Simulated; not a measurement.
# S on Ni(100): change of the work function, part 3 of 5

Aim: the work function of Ni(100) at several coverages of S (hollow site), and the dipole that each adsorbate carries.

Plane-wave DFT, PBE, built-in PAW (the session's first sound run).

So far, work function, upper face (eV): step 2 (the clean slab) 4.88.

## 3. The covered slab, k-mesh 6×6×1, coverage 0.25 ML (continued)

ELF in the ca plane at fractional y = 0.250, with atoms of Ni and S within 0.2 Å of it. It is the smooth field of the valence electrons, not physical close to the nuclei.

Values, 7 rows by 16 columns, each cell a mean:
```
0.09 0.19 0.23 0.25 0.26 0.23 0.23 0.25 0.23 0.16 0.04 0.00 0.00 0.00 0.00 0.00
0.08 0.22 0.47 0.22 0.22 0.43 0.29 0.25 0.14 0.03 0.00 0.00 0.00 0.00 0.00 0.00
0.09 0.18 0.27 0.24 0.25 0.25 0.23 0.25 0.19 0.10 0.02 0.00 0.00 0.00 0.00 0.00
0.11 0.22 0.22 0.27 0.27 0.23 0.25 0.25 0.54 0.59 0.24 0.02 0.00 0.00 0.00 0.00
0.09 0.20 0.35 0.23 0.23 0.33 0.23 0.33 0.58 0.83 0.57 0.07 0.00 0.00 0.00 0.00
0.08 0.21 0.42 0.22 0.22 0.39 0.25 0.34 0.48 0.81 0.60 0.08 0.00 0.00 0.00 0.00
0.11 0.21 0.22 0.26 0.27 0.23 0.24 0.26 0.64 0.70 0.33 0.03 0.00 0.00 0.00 0.00
```
Columns run along c (16.0 Å, from fractional 0.28 to 0.92 of the cell), rows up along a (5.0 Å). Atoms in or near the plane, at fractional coordinates: Ni at (0.36, 0.25), Ni at (0.50, 0.25), Ni at (0.36, 0.75), Ni at (0.50, 0.75), S at (0.63, 0.25).

Valence density in the ca plane at fractional y = 0.250, with atoms of Ni and S within 0.2 Å of it. It is the smooth field of the valence electrons, not physical close to the nuclei.

Values in e/Å³, 7 rows by 16 columns, each cell a mean:
```
 0  0  2  0  0  2  1  0  0  0  0  0  0  0  0  0
 0  3 22  0  0 18  6  0  0  0  0  0  0  0  0  0
 0  1  4  0  0  3  1  0  0  0  0  0  0  0  0  0
 0  0  0  0  0  0  0  0  0  0  0  0  0  0  0  0
 0  2 10  0  0  9  3  0  1  1  0  0  0  0  0  0
 0  2 16  0  0 15  4  0  1  1  0  0  0  0  0  0
 0  0  1  0  0  1  0  0  1  0  0  0  0  0  0  0
```
Columns run along c (16.0 Å, from fractional 0.28 to 0.92 of the cell), rows up along a (5.0 Å). Atoms in or near the plane, at fractional coordinates: Ni at (0.36, 0.25), Ni at (0.50, 0.25), Ni at (0.36, 0.75), Ni at (0.50, 0.75), S at (0.63, 0.25).

The relaxation took 5 steps and lowered the energy by 0.50 eV; the largest force on the free atoms ends at 0.0085 eV/Å.

By hand: a sheet of dipoles makes a step −p/(ε₀A) in the electron's potential. With e/ε₀ = 180.95 V·Å, p = -0.03815 e·Å and A = 24.78 Å², that is −180.95 × (-0.03815) / 24.78 = +0.279 eV, and the two vacuum levels of the run differ by +0.279 eV.

The covered face has 5.17 eV, +0.29 eV against the clean one; the bare back face has moved by +0.01 eV, a measure of how thin the slab is.

## 4. The covered slab, k-mesh 6×6×1, coverage 0.5 ML

System of this step: Ni8S (S/Ni(100)). The cell holds 18 atoms: 16 Ni and 2 S. Its edges and angles: a = 4.978 Å, b = 4.978 Å, c = 24.874 Å, α = 90.0°, β = 90.0°, γ = 90.0°. Vacuum lies along c.

Another coverage, to see how the dipoles act on each other as their distance changes.

File input.yaml:

```yaml
crystal:
  lattice:
    - [4.9780317396, 0.0, 0.0]
    - [0.0, 4.9780317396, 0.0]
    - [0.0, 0.0, 24.8739185751]
  atoms:
    - { symbol: Ni, position: [0.25, 0.25, 0.3618247753], spin: 0.76 }
    - { symbol: Ni, position: [0.0, 0.0, 0.4325816203], spin: 0.69 }
    - { symbol: Ni, position: [0.25, 0.25, 0.5042288943], spin: 0.7 }
    - { symbol: Ni, position: [0.0, 0.0, 0.5723111362], spin: 0.76 }
    - { symbol: Ni, position: [0.25, 0.75, 0.3618247753], spin: 0.76 }
    - { symbol: Ni, position: [0.0, 0.5, 0.4325816203], spin: 0.69 }
    - { symbol: Ni, position: [0.25, 0.75, 0.5042288943], spin: 0.7 }
    - { symbol: Ni, position: [0.0, 0.5, 0.5723111362], spin: 0.76 }
    - { symbol: Ni, position: [0.75, 0.25, 0.3618247753], spin: 0.76 }
    - { symbol: Ni, position: [0.5, 0.0, 0.4325816203], spin: 0.69 }
    - { symbol: Ni, position: [0.75, 0.25, 0.5042288943], spin: 0.7 }
    - { symbol: Ni, position: [0.5, 0.0, 0.5723111362], spin: 0.76 }
    - { symbol: Ni, position: [0.75, 0.75, 0.3618247753], spin: 0.76 }
    - { symbol: Ni, position: [0.5, 0.5, 0.4325816203], spin: 0.69 }
    - { symbol: Ni, position: [0.75, 0.75, 0.5042288943], spin: 0.7 }
    - { symbol: Ni, position: [0.5, 0.5, 0.5723111362], spin: 0.76 }
    - { symbol: S, position: [0.25, 0.25, 0.6381752247] }
    - { symbol: S, position: [0.75, 0.75, 0.6381752247] }
magnetization:
  spin_polarized: true
kpoints:
  mp_grid: { grid: [6, 6, 1] }
hamiltonian:
  xc: pbe
scf:
  occupations: { method: fermi_dirac, width: 0.1 }
  convergence: { dr2_threshold: 1.0e-08 }
efield:
  axis: 3
  dipole_correction: true
  ramp_position: 0.97
  ramp_width: 0.06
relax:
  f_tol: 0.02
  max_steps: 60
  constraints: [{ sites: [0, 1, 4, 5, 8, 9, 12, 13] }]
output:
  bader: true
  dos: { projected: true, e_range: [-8, 4] }
  write_potential: true
  write_density: true
  volumetric_format: npy
```

Command:

```console
dft run input.yaml --threads 4 --pin off --max-ram 12288MiB --backend cpu --events-out ev --progress --plain --runs-dir out
```

Numbers of over 12 decimals in the logs are rounded to 6 here.

The program printed:

```text
[...]
Crystal: 18 atoms, lattice volume = 616.396 Å³
Basis set: ecut = 420 eV, 12111 PW (Γ), exchange–correlation on 72×72×360 points (8 copies of the dense FFT grid, shifted against one another)
Bands: 187, of which v1, the nominal top of the filled ones, is band 150 counted from 1 (149 counted from 0)
Symmetry: 16 space group operations
k-points: 10 of 36
[...]
Starting moments: Σ|m| = 11.64 μB on 16 of 18 sites
[...]
SCF iter   1: F=—  HF=-95220.597948 eV  |F-HF|=—  |Δ(HF+E_count)|=         —  Δρ=2.20e-2 (↑1.41e-2 ↓2.20e-2)  dr2=1.97e1  dr2_m=6.48e-1  M=11.685 μB ∫|m|=12.202 μB  β_m=1.00  ethr=3.10e-3  p=-0.000 e·Å  D=-2.65e-6 V/Å  ΔV_dip=0.00 eV  dr2_dipole=7.75e-1  V_vac-E_F(+/−)=7.01/7.01 eV  ⟨swp⟩=11.2  Hψ=19984  notcnv=0  defer=179
[...]
SCF iter  20: F=-95236.822693 eV  HF=-95236.822693 eV  |F-HF|=9.75e-10  |Δ(HF+E_count)|=  4.51e-10  Δρ=2.51e-7 (↑7.19e-8 ↓2.51e-7)  dr2=1.63e-9  dr2_m=6.49e-11  M=10.160 μB ∫|m|=11.424 μB  ethr=1.50e-12  p=-0.071 e·Å  D=-2.10e-2 V/Å  ΔV_dip=0.52 eV  dr2_dipole=4.20e-10  V_vac-E_F(+/−)=5.44/4.92 eV  ⟨swp⟩=16.4  Hψ=27076  notcnv=0
SCF 1 converged in 20 iterations: F = -95236.822693 eV  dr2 = 1.63e-9
[...]
relax step   1: F+E_penalty+E_count = -95236.82269271 eV  Δ(F+E_penalty+E_count) = +0.000e0 eV  max|allowed force component| = 2.602e0 eV/Å  Δτ_max = 0.0000 Å  (20 SCF iters, accepted)
[...]
SCF iter  13: F=-95237.489118 eV  HF=-95237.489118 eV  |F-HF|=1.35e-9  |Δ(HF+E_count)|=   3.14e-8  Δρ=8.46e-7 (↑5.04e-7 ↓8.46e-7)  dr2=9.86e-9  dr2_m=4.58e-10  M=9.272 μB ∫|m|=10.445 μB  ethr=1.98e-12  p=-0.049 e·Å  D=-1.44e-2 V/Å  ΔV_dip=0.36 eV  dr2_dipole=5.97e-12  V_vac-E_F(+/−)=5.28/4.92 eV  ⟨swp⟩=12.6  Hψ=28586  notcnv=0
SCF 2 converged in 13 iterations: F = -95237.489118 eV  dr2 = 9.86e-9
relax step   2: F+E_penalty+E_count = -95237.48911809 eV  Δ(F+E_penalty+E_count) = -6.664e-1 eV  max|allowed force component| = 1.783e0 eV/Å  Δτ_max = 0.1186 Å  (13 SCF iters, accepted)
SCF iter   1: F=—  HF=-95237.954337 eV  |F-HF|=—  |Δ(HF+E_count)|=         —  Δρ=9.88e-3 (↑9.88e-3 ↓6.65e-3)  dr2=7.86e-1  dr2_m=2.89e-1  M=8.416 μB ∫|m|=9.582 μB  β_m=1.00  ethr=3.04e-3  p=-0.049 e·Å  D=-1.44e-2 V/Å  ΔV_dip=0.36 eV  dr2_dipole=1.48e-1  V_vac-E_F(+/−)=5.23/4.87 eV  ⟨swp⟩=5.0  Hψ=10124  notcnv=0  defer=305
[...]
SCF iter  14: F=-95237.898231 eV  HF=-95237.898231 eV  |F-HF|=2.43e-8  |Δ(HF+E_count)|=   1.94e-8  Δρ=6.80e-7 (↑3.40e-7 ↓6.80e-7)  dr2=5.92e-9  dr2_m=3.08e-10  M=8.253 μB ∫|m|=9.299 μB  ethr=3.33e-12  p=-0.018 e·Å  D=-5.31e-3 V/Å  ΔV_dip=0.13 eV  dr2_dipole=5.04e-10  V_vac-E_F(+/−)=5.05/4.92 eV  ⟨swp⟩=12.4  Hψ=28625  notcnv=0
SCF 3 converged in 14 iterations: F = -95237.898231 eV  dr2 = 5.92e-9
relax step   3: F+E_penalty+E_count = -95237.89823059 eV  Δ(F+E_penalty+E_count) = -4.091e-1 eV  max|allowed force component| = 6.472e-1 eV/Å  Δτ_max = 0.1906 Å  (14 SCF iters, accepted)
SCF iter   1: F=—  HF=-95237.936273 eV  |F-HF|=—  |Δ(HF+E_count)|=         —  Δρ=1.79e-3 (↑1.79e-3 ↓1.15e-3)  dr2=7.09e-2  dr2_m=2.81e-3  M=8.351 μB ∫|m|=9.402 μB  β_m=1.00  ethr=2.18e-4  p=-0.018 e·Å  D=-5.31e-3 V/Å  ΔV_dip=0.13 eV  dr2_dipole=1.84e-2  V_vac-E_F(+/−)=5.08/4.95 eV  ⟨swp⟩=3.2  Hψ=8603  notcnv=0  defer=377
[...]
SCF iter  15: F=-95237.935735 eV  HF=-95237.935735 eV  |F-HF|=1.15e-8  |Δ(HF+E_count)|=   2.87e-9  Δρ=6.45e-7 (↑3.26e-7 ↓6.45e-7)  dr2=9.88e-9  dr2_m=2.75e-10  M=8.384 μB ∫|m|=9.452 μB  ethr=1.00e-12  p=-0.025 e·Å  D=-7.37e-3 V/Å  ΔV_dip=0.18 eV  dr2_dipole=2.02e-9  V_vac-E_F(+/−)=5.10/4.92 eV  ⟨swp⟩=11.9  Hψ=27624  notcnv=0
SCF 4 converged in 15 iterations: F = -95237.935735 eV  dr2 = 9.88e-9
relax step   4: F+E_penalty+E_count = -95237.93573531 eV  Δ(F+E_penalty+E_count) = -3.750e-2 eV  max|allowed force component| = 1.132e-2 eV/Å  Δτ_max = 0.0603 Å  (15 SCF iters, accepted)
[...]
SCF converged after 15 iterations
Magnetization: 8.3842 μB (154.1921 up, 145.8079 down)
Absolute magnetization: 9.4603 μB (∫|ρ↑−ρ↓|, with the PAW one-centre terms)
[...]
Per-site moments (μB) at R_I (Å): [(0.802996, 1.026719), (0.682743, 1.023518), (0.487883, 1.026743), (0.156747, 0.902105), (0.747382, 1.026719), (0.682743, 1.023518), (0.684885, 1.023518), (0.156747, 0.902105), (0.747382, 1.026719), (0.682743, 1.023518), (0.684885, 1.023518), (0.156747, 0.902105), (0.802996, 1.026719), (0.682743, 1.023518), (0.487883, 1.026743), (0.156747, 0.902105), (0.011680, 0.902105), (0.011680, 0.902105)]
Free energy (F): -95237.935735 eV
[...]
Internal energy: -95237.043268 eV  (E = F + TS)
E sigma→0 (E₀):  -95237.489502 eV
Entropy (-TS):   -0.892467 eV (-49.582 meV/atom)
Fermi energy:    2.294456 eV
Dipole field:    D = -0.007400 V/Å  (p = -0.025208 e·Å, saw-weighted, corrected)
Work function:   Φ+ = 5.1029 eV   Φ− = 4.9189 eV
[...]
--- Forces (eV/Å), atoms counted from 1 ---
  atom   1  Ni    -0.00000000     0.00000000     0.30765792
  atom   2  Ni     0.00000000    -0.00000000    -0.32880502
  atom   3  Ni    -0.00000000    -0.00000000    -0.00785014
  atom   4  Ni    -0.00000000     0.00000000     0.00656629
  atom   5  Ni    -0.00000000    -0.00000000     0.36627011
  atom   6  Ni     0.00000000     0.00000000    -0.32880502
  atom   7  Ni    -0.00000000    -0.00000000    -0.01026337
  atom   8  Ni    -0.00000000    -0.00000000     0.00656629
  atom   9  Ni    -0.00000000    -0.00000000     0.36627011
  atom  10  Ni     0.00000000     0.00000000    -0.32880502
  atom  11  Ni    -0.00000000     0.00000000    -0.01026337
  atom  12  Ni    -0.00000000    -0.00000000     0.00656629
  atom  13  Ni     0.00000000     0.00000000     0.30765792
  atom  14  Ni     0.00000000    -0.00000000    -0.32880502
  atom  15  Ni    -0.00000000    -0.00000000    -0.00785014
  atom  16  Ni    -0.00000000     0.00000000     0.00656629
  atom  17  S      0.00000000     0.00000000    -0.01131817
  atom  18  S      0.00000000     0.00000000    -0.01131817
  max |Σ_I F_I| component: 3.78e-5 eV/Å
--- Band table (eV; the first three rows and the last of 20) ---
  k-point 0 ↑: bands = [... 146 lower, 1.7414, 1.7844, 1.8782, 1.9488, 1.9777, 2.0184, 2.0889, 2.4961, ... 33 higher]
  k-point 1 ↑: bands = [... 146 lower, 1.7388, 1.7460, 1.7593, 1.8475, 1.9437, 2.0489, 2.1362, 2.1679, ... 33 higher]
  k-point 2 ↑: bands = [... 146 lower, 1.6531, 1.6773, 1.7251, 1.7676, 1.7685, 1.8010, 2.1905, 2.2169, ... 33 higher]
  k-point 9 ↓: bands = [... 146 lower, 2.1788, 2.1788, 2.4113, 2.4113, 2.4489, 2.4489, 2.5049, 2.5049, ... 33 higher]
--- Relaxed structure (4 steps of the walk, 4 accepted, 0 SCFs on fresh bases) ---
  F+E_penalty+E_count = -95237.93573531 eV   max|allowed force component| = 1.132e-2 eV/Å
  atoms:
    - { symbol: Ni, position: [0.25, 0.25, 0.361825] }
    - { symbol: Ni, position: [0.0, 0.0, 0.432582] }
    - { symbol: Ni, position: [0.25, 0.25, 0.503576] }
    - { symbol: Ni, position: [0, 0, 0.575982] }
    - { symbol: Ni, position: [0.25, 0.750000, 0.361825] }
    - { symbol: Ni, position: [0.0, 0.5, 0.432582] }
    - { symbol: Ni, position: [0.25, 0.750000, 0.502897] }
    - { symbol: Ni, position: [0, 0.5, 0.575982] }
    - { symbol: Ni, position: [0.750000, 0.25, 0.361825] }
    - { symbol: Ni, position: [0.5, 0.0, 0.432582] }
    - { symbol: Ni, position: [0.750000, 0.25, 0.502897] }
    - { symbol: Ni, position: [0.5, 0, 0.575982] }
    - { symbol: Ni, position: [0.750000, 0.750000, 0.361825] }
    - { symbol: Ni, position: [0.5, 0.5, 0.432582] }
    - { symbol: Ni, position: [0.750000, 0.750000, 0.503576] }
    - { symbol: Ni, position: [0.5, 0.5, 0.575982] }
    - { symbol: S, position: [0.25, 0.25, 0.628168] }
    - { symbol: S, position: [0.750000, 0.750000, 0.628168] }
--- Bader charges: 18 sites ---
  site symbol  charge [e]  shift [e]    m [muB]
     0     Ni     -0.0132     0.0000     0.7671
     1     Ni      0.0205     0.0001     0.6463
     2     Ni     -0.0168     0.0002     0.4613
     3     Ni      0.2098     0.0001     0.1440
     4     Ni     -0.0160     0.0001     0.7076
     5     Ni      0.0205     0.0001     0.6463
     6     Ni      0.0079     0.0002     0.6577
     7     Ni      0.2098     0.0001     0.1440
     8     Ni     -0.0160     0.0001     0.7076
     9     Ni      0.0205     0.0001     0.6463
    10     Ni      0.0079     0.0002     0.6577
    11     Ni      0.2098     0.0001     0.1440
    12     Ni     -0.0132     0.0000     0.7671
    13     Ni      0.0205     0.0001     0.6463
    14     Ni     -0.0169     0.0002     0.4613
    15     Ni      0.2098     0.0001     0.1440
    16      S     -0.4226     0.0002     0.0177
    17      S     -0.4226     0.0002     0.0177
  estimated error of the sums over rays = 4.2e-4 e
```

Run time: 8.8 min. Hardware: 4 threads of Arm Neoverse V2, shared host; peak memory 3.7 GiB; 34 min of CPU time.

The steps of the relaxation:

```
step  energy less that of the first step (eV)  largest force component (eV/Å)
   1                                   0.0000                          2.6016
   2                                  -0.6664                          1.7832
   3                                  -1.0755                          0.6472
   4                                  -1.1130                          0.0113
```

The run keeps the 16 symmetry operations that it works with, so distortions that break them were not tested.

The atoms that moved most (Å):

```
atom     dx     dy      dz  length
 S18  0.000  0.000  -0.249   0.249
 S17  0.000  0.000  -0.249   0.249
 Ni4  0.000  0.000   0.091   0.091
 Ni8  0.000  0.000   0.091   0.091
Ni16  0.000  0.000   0.091   0.091
Ni12  0.000  0.000   0.091   0.091
 Ni7  0.000  0.000  -0.033   0.033
Ni11  0.000  0.000  -0.033   0.033
```

Final coordinates:

```
Ni S
1.0
     4.97803    0.00000    0.00000
     0.00000    4.97803    0.00000
     0.00000    0.00000   24.87392
Ni S
16 2
Direct
  0.25000 0.25000 0.36182
  0.00000 0.00000 0.43258
  0.25000 0.25000 0.50358
  0.00000 0.00000 0.57598
  0.25000 0.75000 0.36182
  0.00000 0.50000 0.43258
  0.25000 0.75000 0.50290
  0.00000 0.50000 0.57598
  0.75000 0.25000 0.36182
  0.50000 0.00000 0.43258
  0.75000 0.25000 0.50290
  0.50000 0.00000 0.57598
  0.75000 0.75000 0.36182
  0.50000 0.50000 0.43258
  0.75000 0.75000 0.50358
  0.50000 0.50000 0.57598
  0.25000 0.25000 0.62817
  0.75000 0.75000 0.62817
```

Numbers from this step:

- energy at zero smearing: -95237.4895 eV
- total moment: 8.384 μB
- work function, upper face: 5.103 eV
- work function, lower face: 4.919 eV
- dipole along the normal: -0.02521 e·Å
- step between the vacuum levels: 0.1841 eV

The density of states has structure finer than the step of the table below, so its rows give means over 0.5 eV, whole bins alone (the curve runs from -8 to 1.98 eV). Peaks (eV: height): total -2.26: 57.4, -2.17: 74.5, -1.65: 61.5, -1.53: 69.0, -1.20: 64.7, -0.96: 56.7, -0.63: 56.1; up -2.26: 33.7, -2.17: 52.2, -2.05: 42.0, -1.65: 35.0, -1.53: 33.4, -0.99: 31.5, -0.63: 42.9; down -2.44: 33.3, -1.59: 37.8, -1.53: 35.5, -1.20: 37.3, -0.81: 30.3, -0.15: 36.8, 0.18: 32.9.

Density of states against energy, zero at the Fermi level; means over each step; values in states/eV a cell:

```
energy (eV)  total     up   down
       -7.5   1.17  0.588  0.580
       -7.0   1.39  0.699  0.687
       -6.5   3.63   1.85   1.78
       -6.0   5.89   3.04   2.85
       -5.5   7.33   3.85   3.48
       -5.0   7.29   3.90   3.39
       -4.5   14.4   8.06   6.35
       -4.0   16.1   9.82   6.29
       -3.5   23.2   14.3   8.80
       -3.0   29.6   15.6   13.9
       -2.5   35.0   18.4   16.6
       -2.0   40.7   24.0   16.7
       -1.5   45.5   22.9   22.6
       -1.0   48.9   25.5   23.4
       -0.5   39.7   18.1   21.7
        0.0   28.8   6.05   22.8
        0.5   12.4   3.33   9.04
        1.0   6.96   3.59   3.37
        1.5   5.77   2.25   3.52
```

Projected DOS per atom over height of the atomic layer and energy from the Fermi level. Layers: Ni4 Ni4 Ni4 Ni4 S2 from below.

Ten even steps from '_' (0.02 states/eV) to '@' (3.85 states/eV), each cell a mean:
```
__________
__________
______....
::::::::..
++====--..
%%**##--__
@@****++__
%%****%%__
**==++**__
******##..
--====++__
::++==--__
::==--::__
..--::....
__....::**
______..--
______..--
______..::
________..
__________
__________
__________
```
Columns: height of the atomic layer (Å) from 9 to 15.6 (not evenly spaced); rows upwards: energy from the Fermi level (eV) from -7.96 to 1.95.

Projected DOS per atom, spin up over height of the atomic layer and energy from the Fermi level. Layers: Ni4 Ni4 Ni4 Ni4 S2 from below.

Ten even steps from '0' (0.01 states/eV) to '9' (2.20 states/eV), each cell a mean:
```
00000
00000
00011
00011
00121
55630
96650
75560
74460
67660
44550
23320
26420
13211
01124
00002
00012
00012
00001
00000
00000
00000
```
Columns: height of the atomic layer (Å) from 9 to 15.6 (not evenly spaced); rows upwards: energy from the Fermi level (eV) from -7.96 to 1.95.

Projected DOS per atom, spin down over height of the atomic layer and energy from the Fermi level. Layers: Ni4 Ni4 Ni4 Ni4 S2 from below.

Values in states/eV, 22 rows by 5 columns, each cell a mean:
```
0.12 0.16 0.11 0.08 0.07
0.15 0.16 0.13 0.13 0.12
0.19 0.18 0.17 0.27 0.38
0.91 0.83 0.77 0.45 0.39
1.77 1.51 1.35 0.74 0.25
1.97 1.09 1.53 0.66 0.17
1.65 1.18 1.15 1.17 0.21
1.57 1.23 1.19 1.67 0.17
0.82 0.85 1.17 1.17 0.13
0.97 1.06 1.01 1.52 0.28
0.43 0.77 0.65 0.84 0.17
0.54 1.15 0.93 0.70 0.10
0.26 0.53 0.46 0.40 0.18
0.22 0.43 0.35 0.25 0.20
0.14 0.19 0.26 0.54 1.24
0.06 0.09 0.10 0.22 0.63
0.06 0.10 0.11 0.23 0.58
0.07 0.11 0.08 0.23 0.53
0.05 0.08 0.10 0.12 0.26
0.02 0.06 0.07 0.03 0.05
0.01 0.05 0.06 0.01 0.02
0.02 0.06 0.05 0.01 0.01
```
Columns: height of the atomic layer (Å) from 9 to 15.6 (not evenly spaced); rows upwards: energy from the Fermi level (eV) from -7.96 to 1.95.

Site moment by atom:

```
atom  site moment (μB)
 Ni1             0.803
 Ni2             0.683
 Ni3             0.488
 Ni4             0.157
 Ni5             0.747
 Ni6             0.683
 Ni7             0.685
 Ni8             0.157
 Ni9             0.747
Ni10             0.683
Ni11             0.685
Ni12             0.157
Ni13             0.803
Ni14             0.683
Ni15             0.488
Ni16             0.157
 S17             0.012
 S18             0.012
```

The relaxation took 4 steps and lowered the energy by 1.1 eV; the largest force on the free atoms ends at 0.011 eV/Å.

The covered face has 5.10 eV, +0.22 eV against the clean one; the bare back face has moved by +0.04 eV, a measure of how thin the slab is.

(Part 3 of 5 ends here.)

[Logs are printed without paths, hosts, clocks, repeated set-up lines and the standing remarks that a program may print on its own settings, such as how far it seeks lower states.]

[Hosts, paths, dates, database ids (printed as entryN), source tags and the programs' standing remarks are cut or masked in the printed files.]

[Maps of the electrostatic potential energy from the program leave out the sawtooth potential of an applied field or a dipole correction, so their vacuum need not be flat; planar profiles and work functions include it.]
